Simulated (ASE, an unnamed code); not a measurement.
# Forces and charges in random rock-salt alloy of NbC and TiC (64 atoms)

Aim: energy, forces, charges and density of states of random rock-salt alloy of NbC and TiC (64 atoms) at a fixed geometry.

Method: Kohn-Sham DFT, r2SCAN, PAW (set soft_2), plane waves, in the unnamed code.

### Step 1. The starting structure

The cell holds 64 atoms: 28 Ti, 32 C and 4 Nb. Cell: a = 8.692 Å, b = 8.692 Å, c = 8.692 Å, α = 90.0°, β = 90.0°, γ = 90.0°. It derives from NbC (rock-salt) and TiC, repeated 2×2×2. Rock-salt NbC, 2 x 2 x 2 conventional cells, 28 of 32 Nb sites given to Ti at random (x = 0.875), lattice by Vegard's rule (a = 4.346 Å); not relaxed, displaced by a Gaussian of 0.02 Å.

Before any run, some limits are plain. The host structure and its lattice constant were typed by rule, without a check against the phase diagram.

### Step 2. Plane-wave single point

One self-consistent run at the given positions yields energy and forces.

input.yaml reads:

```yaml
crystal:
  lattice:
    - [8.6916, 0.0, 0.0]
    - [0.0, 8.6916, 0.0]
    - [0.0, 0.0, 8.6916]
  atoms:
    - { symbol: Ti, position: [0.00202, 0.99923, 0.00137] }
    - { symbol: C, position: [0.25234, 0.00288, 0.99898] }
    - { symbol: Ti, position: [0.99947, 0.25154, 0.25092] }
    - { symbol: C, position: [0.25251, 0.25117, 0.25306] }
    - { symbol: Ti, position: [0.24841, 0.00367, 0.24895] }
    - { symbol: C, position: [0.00271, 0.00281, 0.24671] }
    - { symbol: Ti, position: [0.24726, 0.25417, 0.998] }
    - { symbol: C, position: [0.0002, 0.25353, 0.99861] }
    - { symbol: Ti, position: [0.99905, 0.99993, 0.49985] }
    - { symbol: C, position: [0.25247, 0.00221, 0.49768] }
    - { symbol: Ti, position: [0.99943, 0.25386, 0.75144] }
    - { symbol: C, position: [0.25125, 0.25207, 0.75192] }
    - { symbol: Ti, position: [0.25192, 0.99704, 0.75045] }
    - { symbol: C, position: [0.99954, 0.00451, 0.74919] }
    - { symbol: Nb, position: [0.25134, 0.25078, 0.49703] }
    - { symbol: C, position: [0.99952, 0.24393, 0.49992] }
    - { symbol: Ti, position: [0.00314, 0.50025, 0.99628] }
    - { symbol: C, position: [0.25135, 0.49899, 0.99661] }
    - { symbol: Nb, position: [0.99515, 0.75295, 0.24903] }
    - { symbol: C, position: [0.24917, 0.7492, 0.25145] }
    - { symbol: Ti, position: [0.25232, 0.50184, 0.24899] }
    - { symbol: C, position: [0.0019, 0.50393, 0.25171] }
    - { symbol: Ti, position: [0.2509, 0.75174, 0.9992] }
    - { symbol: C, position: [0.00204, 0.74945, 0.99927] }
    - { symbol: Ti, position: [0.00423, 0.49869, 0.50005] }
    - { symbol: C, position: [0.24563, 0.49907, 0.49898] }
    - { symbol: Ti, position: [0.004, 0.75322, 0.74726] }
    - { symbol: C, position: [0.2486, 0.75022, 0.74827] }
    - { symbol: Ti, position: [0.24828, 0.5005, 0.74827] }
    - { symbol: C, position: [0.0047, 0.50146, 0.74435] }
    - { symbol: Ti, position: [0.25009, 0.75054, 0.50083] }
    - { symbol: C, position: [0.99628, 0.75158, 0.50041] }
    - { symbol: Ti, position: [0.50323, 0.99715, 0.9997] }
    - { symbol: C, position: [0.75082, 0.99699, 0.99739] }
    - { symbol: Ti, position: [0.50093, 0.24531, 0.24959] }
    - { symbol: C, position: [0.74706, 0.2481, 0.25008] }
    - { symbol: Ti, position: [0.74709, 0.00108, 0.24905] }
    - { symbol: C, position: [0.49748, 0.00299, 0.24778] }
    - { symbol: Nb, position: [0.7516, 0.24956, 0.99907] }
    - { symbol: C, position: [0.49922, 0.24506, 0.00162] }
    - { symbol: Ti, position: [0.49969, 0.00139, 0.49718] }
    - { symbol: C, position: [0.7489, 0.00274, 0.50029] }
    - { symbol: Nb, position: [0.49854, 0.25025, 0.74977] }
    - { symbol: C, position: [0.74444, 0.25148, 0.75068] }
    - { symbol: Ti, position: [0.75163, 0.00071, 0.74793] }
    - { symbol: C, position: [0.50093, 0.99725, 0.75156] }
    - { symbol: Ti, position: [0.74942, 0.24695, 0.50074] }
    - { symbol: C, position: [0.49981, 0.2529, 0.49829] }
    - { symbol: Ti, position: [0.50261, 0.50027, 0.00282] }
    - { symbol: C, position: [0.74794, 0.5017, 0.00038] }
    - { symbol: Ti, position: [0.50015, 0.74805, 0.25021] }
    - { symbol: C, position: [0.7504, 0.75167, 0.253] }
    - { symbol: Ti, position: [0.75197, 0.49918, 0.25098] }
    - { symbol: C, position: [0.50399, 0.4954, 0.24798] }
    - { symbol: Ti, position: [0.75158, 0.749, 0.00255] }
    - { symbol: C, position: [0.49742, 0.74634, 0.00224] }
    - { symbol: Ti, position: [0.4988, 0.50006, 0.49943] }
    - { symbol: C, position: [0.74933, 0.50039, 0.50427] }
    - { symbol: Ti, position: [0.49665, 0.74875, 0.75089] }
    - { symbol: C, position: [0.75351, 0.74982, 0.75158] }
    - { symbol: Ti, position: [0.75099, 0.49882, 0.75095] }
    - { symbol: C, position: [0.50069, 0.50039, 0.74898] }
    - { symbol: Ti, position: [0.74997, 0.75807, 0.49974] }
    - { symbol: C, position: [0.50023, 0.74923, 0.50386] }
kpoints:
  mp_grid: { grid: [2, 2, 2] }
hamiltonian:
  xc: r2scan
scf:
  occupations: { method: gaussian, width: 0.025 }
output:
  forces: true
  stress: true
  populations: true
  dos:
    method: { smearing: { sigma: 0.08 } }
    de: 0.1
    projected: { site_lists: { C: [C], Nb: [Nb], Ti: [Ti] } }
  eigenvalues: true
  write_density: true
  write_potential: true
  volumetric_format: npy
```

Command:

```bash
dft run input.yaml --threads 8 --pin off --max-ram 15872MiB --backend cpu --events-out ev --progress --plain --runs-dir out
```

What it wrote:

```text
Engine: dft, aarch64-unknown-linux-gnu
Pseudopotentials: kind: paw
Pseudopotential: Ti, paw, valence charge 12, recommended cutoff 500 eV (meta_gga), Ti.paw
Pseudopotential: C, paw, valence charge 4, recommended cutoff 500 eV (meta_gga), C.paw
Pseudopotential: Nb, paw, valence charge 13, recommended cutoff 500 eV (meta_gga), Nb.paw
[... 6 lines on functional and potentials left out ...]
Crystal: 64 atoms, lattice volume = 656.597 Å³
Basis set: ecut = 500 eV, 16831 PW (Γ), exchange–correlation on 256×256×256 points (64 copies of the dense FFT grid, shifted against one another)
Bands: 322, of which v1, the nominal top of the filled ones, is band 258 counted from 1 (257 counted from 0)
Symmetry: 1 space group operations
Space group: P1 (ITA 1), of the structure as read, at distance tolerance 8.7e-5 Å
k-points: 8
[... 10 lines on functional and potentials left out ...]
Initial density: superposition of atomic densities (neutral atoms: chi_scale 0, normalization atom), corrected by the library's trained network
Initial wavefunctions: pseudopotential atomic-orbital guess
Functional: x = r2scan, c = r2scan; τ floored in thin density (d = 2e-4 eV/Å³)
SCF iter   1: F=—  HF=-96490.928572 eV  |F-HF|=—  |Δ(HF+E_count)|=         —  Δρ=1.83e-2  dr2=2.53e0  dr2_τ=4.57e0  ethr=1.77e-3  ⟨swp⟩=5.0  Hψ=9490  notcnv=0  defer=119
preconditioner: auto → Resta (q_TF=auto, 2.621 Å⁻¹)  ε∞=10.6  [insulator: Δε(μ)=0.081 eV  Ē_g=7.523 eV  σ=0.025 eV  W_gap=0.54  n_scr=202 (ndim 8)  ℏωp=23.4 eV  f_vac=0.000  D(μ)=14.98/eV (n_scr^D=80)  ε∞_Penn≈10.6]
SCF iter   2: F=—  HF=-96492.327755 eV  |F-HF|=—  |Δ(HF+E_count)|=    1.40e0  Δρ=6.16e-3  dr2=1.32e-1  dr2_τ=6.51e-2  ethr=4.90e-4  ⟨swp⟩=3.0  Hψ=5072  notcnv=0  defer=400
SCF iter   3: F=—  HF=-96492.363107 eV  |F-HF|=—  |Δ(HF+E_count)|=   3.54e-2  Δρ=3.59e-3  dr2=3.89e-2  dr2_τ=3.65e-3  ethr=2.57e-5  ⟨swp⟩=2.2  Hψ=3033  notcnv=0  defer=400
SCF iter   4: F=—  HF=-96492.388841 eV  |F-HF|=—  |Δ(HF+E_count)|=   2.57e-2  Δρ=1.10e-3  dr2=1.25e-2  dr2_τ=1.37e-3  ethr=7.54e-6  ⟨swp⟩=2.0  Hψ=3125  notcnv=0  defer=400
SCF iter   5: F=—  HF=-96492.389467 eV  |F-HF|=—  |Δ(HF+E_count)|=   6.26e-4  Δρ=4.34e-4  dr2=2.16e-3  dr2_τ=1.48e-4  ethr=2.42e-6  ⟨swp⟩=2.0  Hψ=3072  notcnv=0  defer=400
SCF iter   6: F=—  HF=-96492.389651 eV  |F-HF|=—  |Δ(HF+E_count)|=   1.84e-4  Δρ=1.57e-4  dr2=1.35e-4  dr2_τ=9.59e-6  ethr=4.18e-7  ⟨swp⟩=2.0  Hψ=2949  notcnv=0  defer=400
SCF iter   7: F=—  HF=-96492.389853 eV  |F-HF|=—  |Δ(HF+E_count)|=   2.02e-4  Δρ=8.82e-5  dr2=8.21e-5  dr2_τ=4.14e-6  ethr=2.63e-8  ⟨swp⟩=2.5  Hψ=4101  notcnv=0  defer=400
SCF iter   8: F=—  HF=-96492.390887 eV  |F-HF|=—  |Δ(HF+E_count)|=   1.03e-3  Δρ=2.44e-5  dr2=3.05e-6  dr2_τ=2.96e-7  ethr=1.59e-8  ⟨swp⟩=2.0  Hψ=3355  notcnv=0  defer=400
SCF iter   9: F=—  HF=-96492.390893 eV  |F-HF|=—  |Δ(HF+E_count)|=   5.88e-6  Δρ=9.78e-6  dr2=7.72e-7  dr2_τ=6.26e-8  ethr=5.91e-10  ⟨swp⟩=2.1  Hψ=3447  notcnv=0  defer=400
SCF iter  10: F=—  HF=-96492.390894 eV  |F-HF|=—  |Δ(HF+E_count)|=   6.37e-7  Δρ=5.70e-6  dr2=3.34e-7  dr2_τ=2.90e-8  ethr=1.50e-10  ⟨swp⟩=2.0  Hψ=3940  notcnv=0  defer=400
SCF iter  11: F=-96492.390894 eV  HF=-96492.390894 eV  |F-HF|=6.13e-9  |Δ(HF+E_count)|=   5.94e-9  Δρ=1.40e-6  dr2=1.08e-8  dr2_τ=2.19e-9  ethr=1.94e-11  ⟨swp⟩=12.9  Hψ=17018  notcnv=0
SCF 1 converged in 11 iterations: F = -96492.390894 eV  dr2 = 1.08e-8
  greatest PAW one-centre occupation: 1.001 electrons in one spin orbital (limit 2), on the Ti atom at site 34 (counted from 0), in its partial waves of l = 1
SCF converged after 11 iterations
Free energy (F): -96492.390894 eV
Harris-Foulkes:  -96492.390894 eV  (|F-HF|=6.13e-9)
Internal energy: -96492.385814 eV  (E = F + TS)
E sigma→0 (E₀):  -96492.388354 eV
Entropy (-TS):   -0.005080 eV (-0.079 meV/atom)
Fermi energy:    15.490278 eV
--- Per-component energies (eV) ---
  E_band       = -3690.296251
  E_kinetic    = 12105.260356
  E_local      = -24419.407022  (includes V_loc(G=0)·N_el)
  E_nonlocal   = 1434.375392
  E_hartree    = 9613.037307
  E_xc         = -4864.595534
  E_vxc        = -6842.998718  (∫ρ·V_xc dr)
  E_paw        = -45127.194183  (= ΣΔE_a)
  E_vpaw       = -5615.217281  (= ΣTr[D̂ρ^β])
  E_aug_tail   = 0.002616  (compensation charges beyond the density's cutoff)
  E_vtau       = 421.616099  (kinetic-family band-sum trace: ∫τ·v_τ [+ j·A + Jᵃ·Aᵃ] dr)
  E_ewald      = -45225.205464
  E_core_change = -8.659283  (= ΣΔE_core)
  E_smearing   = -0.005080  (= −TS)
  E_closure    = 0.000000  (closes the sum)
  Σ components = -96492.390894   (vs F -96492.390894, Δ=0.00e0)
--- Forces (eV/Å), atoms counted from 1 ---
  atom   1  Ti     0.06021179     0.22890015    -0.59131200
  atom   2  C     -0.33013406    -0.34087093     0.03377974
  atom   3  Ti     0.06718377    -0.03454452    -0.08838062
  atom   4  C     -0.47086180     0.04110778    -1.03962681
  atom   5  Ti     0.39935003    -0.57026021    -0.17816186
  atom   6  C     -0.48433727     0.28492239     0.32095747
  atom   7  Ti     0.52964828    -0.48994659     0.36944686
  atom   8  C      0.34749699    -0.25200652     0.16059863
  atom   9  Ti     0.20248451     0.23712489     0.19331162
  atom  10  C     -0.27669087    -0.70195501     0.22529300
  atom  11  Ti     0.23877586    -0.62520202    -0.44902338
  atom  12  C     -0.73884523    -0.23396172     0.06921609
  atom  13  Ti    -0.32349222     0.40833702     0.09012147
  atom  14  C      0.26029003    -0.39277149     0.04234765
[...]
atom  63  Ti    -0.28902643    -1.22685122     0.64762886
  atom  64  C     -0.18481367     0.21732228    -0.54815931
  max |Σ_I F_I| component: 8.27e-5 eV/Å
--- Stress (GPa, compression-positive) ---
        1.143279      -0.046865       0.086412
       -0.046865       0.554161       0.010521
        0.086412       0.010521       0.829288
  P = ⅓ Tr σ = 0.8422 GPa (8.422 kbar)
--- Band table (eV; the first three rows and the last of 8) ---
  k-point 0: bands = ["-43.8132", "-43.7745", "-43.7555", "-43.7495", [... 306 levels ...], "18.3869", "18.5102", "18.5123", "18.5185", "18.5269", "18.5492", "18.5518", "18.5549", "18.5761", "18.5830", "18.5893", "18.6068"]
[...]
--- Löwdin populations: 64 sites ---
  site symbol       q [e]
     0     Ti     11.0954
     1      C      4.8559
     2     Ti     11.0953
[...]
63      C      4.8558
  spilling = 0.003130 (of n_electrons = 516.000000)
```

It took 68 s on 8 threads of Arm Neoverse V2, shared host; peak memory 11 GiB; 8.9 min of CPU time.

Numbers from this run:

```
free energy                             : -96492.3909 eV
free energy per atom                    : -1507.6936 eV/atom
SCF cycles                              : 11
pressure                                : 0.8422 GPa
r.m.s. force component                  : 0.4053 eV/Å
longest force                           : 1.417 eV/Å
Fermi energy                            : 15.49 eV
levels partly filled by over 2 per cent : 4
spilling of the projection              : 0.00313
```

Length of the force by element:

```
element  coordination  atoms  mean length of the force (eV/Å)  spread  least  most
      C           all     32                            0.638   0.253  0.241  1.41
     Nb           all      4                            0.652   0.331  0.302  1.18
     Ti           all     28                            0.650   0.299  0.116  1.42
```

Löwdin charges by element (they lack the spilled electrons, 0.025 e an atom on average):

```
element  coordination  atoms  mean charge (e)  spread   least    most
      C           all     32           -0.830  0.0235  -0.859  -0.779
     Nb           all      4            0.721  0.0028   0.718   0.726
     Ti           all     28            0.903  0.0035   0.892   0.909
```

Charge against the make-up of the first shell:

```
Nb neighbours of C  atoms  mean charge (e)
                 0     12           -0.855
                 1     16           -0.823
                 2      4           -0.783
```

States in the cell by windows of 1 eV, zero at the Fermi level; the larger projections on atomic orbitals stand beside the total:

```
from (eV)  to (eV)  total  Ti d   C p  Nb d  Ti s   C s
      -18      -14    0.0   0.0   0.0   0.0   0.0   0.0
      -14      -13    1.6   0.0   0.0   0.0   0.8   0.6
      -13      -12    6.3   0.1   0.2   0.1   2.6   2.8
      -12      -11   23.9   2.8   0.5   1.8   3.8  13.9
      -11      -10   31.5   5.6   0.4   0.7   1.4  22.4
      -10       -9    0.6   0.0   0.0   0.0   0.0   0.6
       -9       -7    0.0   0.0   0.0   0.0   0.0   0.0
       -7       -6    1.6   0.4   0.7   0.2   0.2   0.0
       -6       -5   19.3   4.2   9.6   2.4   2.0   0.5
       -5       -4   32.3   7.5  18.2   2.6   2.2   0.8
       -4       -3   63.3  21.2  34.8   4.3   0.4   0.8
       -3       -2   56.7  24.1  28.8   2.0   0.3   0.6
       -2       -1   11.1   5.9   4.2   0.7   0.0   0.1
       -1        0   11.9   4.3   6.7   0.5   0.0   0.0
        0        1   19.3  12.2   4.9   1.8   0.0   0.0
        1        2   27.8  21.4   3.4   2.1   0.2   0.4
```

The curve was stored every 0.100 eV, coarse against its broadening of 0.08 eV, so these counts are rough.

The stored curve holds about 260 of the 516 electrons; the rest, give or take the few that broadening carries across the Fermi level, lie in deeper levels below its range.

The levels nearest the highest filled one (over half full), pooled over k-points and spins:

```
level less the highest filled one (eV)  occupation
                                -0.313           2
                               -0.0555        2.00
                               -0.0227        1.87
                               -0.0118        1.63
                               -0.0031        1.31
                                     0        1.18
                                0.0987           0
                                 0.442           0
                                 0.466           0
                                 0.471           0
                                 0.600           0
                                 0.635           0
```

Valence density in the ac plane at fractional y = 0.244, with atoms of Ti and C and Nb within 0.2 Å of it. It is the smooth field of the valence electrons, not physical close to the nuclei.

Ten even steps from '_' (0.21 × 1e0 e/Å³) to '@' (9.52 × 1e0 e/Å³), each cell a mean:
```
....____::##%%==______......____::==++==..____..
__________::::..__________________::::..________
________________________________________________
..____________________....______________________
**::______....______..--==::______....______..==
@@++..____......____::++====..__........____::%%
%%==______......____::==++--..____......____..**
::..__________________::::..__________________..
________________________________________________
__________....______________________..__________
..______..--==::______....______..==**::______..
....____::++====..____......____::%%@@++..____..
....____::==++==..____......____::**%%==______..
__________::--..__________________::::..________
________________________________________________
..______________________..______________________
**::______......____..==++::______....______..==
@@++..____......____::%%@@**..____......____::%%
%%==______......____::**%%==______......____::**
::..__________________::::..__________________..
________________________________________________
____________..____________________....__________
..______..==++::______....______..--==::______..
....____--%%@@++..____......____::++====..____..
```
Columns run along a (8.7 Å), rows up along c (8.7 Å). Atoms in or near the plane, at fractional coordinates: Ti at (0.00, 0.25), C at (0.25, 0.25), Ti at (0.25, 0.00), C at (0.00, 0.00), Ti at (0.00, 0.75), C at (0.25, 0.75), Nb at (0.25, 0.50), C at (0.00, 0.50), Ti at (0.50, 0.25), C at (0.75, 0.25), Nb at (0.75, 0.00), C at (0.50, 0.00), Nb at (0.50, 0.75), C at (0.74, 0.75) and more.

(Part 1 of 2 ends here.)

[Logs are printed without paths, hosts, clocks, repeated set-up lines and the standing remarks that a program may print on its own settings, such as how far it seeks lower states.]

[Hosts, paths, dates, database ids (printed as entryN), source tags and the programs' standing remarks are cut or masked in the printed files.]
